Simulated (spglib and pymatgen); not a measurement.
## YSi2Ru3 in P6/mmm

```cif
data_Ru3Si2Y
_chemical_formula_sum 'Y1 Si2 Ru3'
_space_group_name_H-M_alt 'P6/mmm'
_space_group_IT_number 191
_space_group_name_Hall '-P 6 2'
_cell_length_a 5.57389
_cell_length_b 5.57389
_cell_length_c 3.63555
_cell_angle_alpha 90.000
_cell_angle_beta 90.000
_cell_angle_gamma 120.000
loop_
_atom_site_label
_atom_site_type_symbol
_atom_site_symmetry_multiplicity
_atom_site_Wyckoff_symbol
_atom_site_fract_x
_atom_site_fract_y
_atom_site_fract_z
_atom_site_occupancy
Y1 Y 1 a 0.00000 0.00000 0.00000 1
Si1 Si 2 c 0.33333 0.66667 0.00000 1
Ru1 Ru 3 g 0.50000 0.50000 0.50000 1
```

What layers does a cut along (001) meet, and what is the surface unit cell?

Surface mesh 5.574 Å × 5.574 Å, angle 120.0°, area 26.91 Å². The stacking repeats (up to a lateral shift) every 3.636 Å. Layers (atoms within 0.1 Å grouped), per mesh:

```csv
layer,height (Å),atoms,gap to next (Å)
1,0.00,Ru3,1.82
2,1.82,Si2 Y,1.82
```

Structure: Materials Project mp-1024974, relaxed with DFT. By spglib and pymatgen, symprec 0.01 Å.
